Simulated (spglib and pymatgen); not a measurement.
**MnCoSi: one structure**

This cell was written in a non-standard basis with a shifted origin.

```
CELL_PARAMETERS angstrom
      4.79038     3.29560     3.52110
      0.40527    -0.17723     8.93219
     -0.23919    -3.65204    -0.06161
ATOMIC_POSITIONS crystal
  Co 0.76306 0.01695 0.79524
  Co 0.44732 0.51695 0.97950
  Co 0.56680 0.89747 0.09898
  Co 0.88254 0.39747 0.91472
  Mn 0.95364 0.14124 0.48582
  Mn 0.00816 0.64124 0.04034
  Mn 0.32170 0.27318 0.85388
  Mn 0.37622 0.77318 0.40840
  Si 0.55469 0.33401 0.58687
  Si 0.30829 0.08041 0.34047
  Si 0.77517 0.58041 0.30735
  Si 0.02157 0.83401 0.55375
```

Problem. Determine the space group and list the independent atoms.

Solution. Orthorhombic, point group mmm, Pearson symbol oP12; the primitive cell holds 12 atoms. Sites, in one of the equivalent choices of origin:

Space group Pnma (No. 62); a = 5.7279 Å, b = 3.6604 Å, c = 6.8681 Å, α = β = γ = 90.00°

```json
[
 {"atom": "Mn", "site": "4c", "symmetry": ".m.", "x": "0.0273", "y": "0.2500", "z": "0.1840"},
 {"atom": "Co", "site": "4c", "symmetry": ".m.", "x": "0.1579", "y": "0.2500", "z": "0.5597"},
 {"atom": "Si", "site": "4c", "symmetry": ".m.", "x": "0.2334", "y": "0.7500", "z": "0.3768"}
]
```

The structure is the DFT-relaxed one (GGA, GGA+U or r2SCAN) of Materials Project entry mp-19809. Analysis: spglib and pymatgen, 0.01 Å.
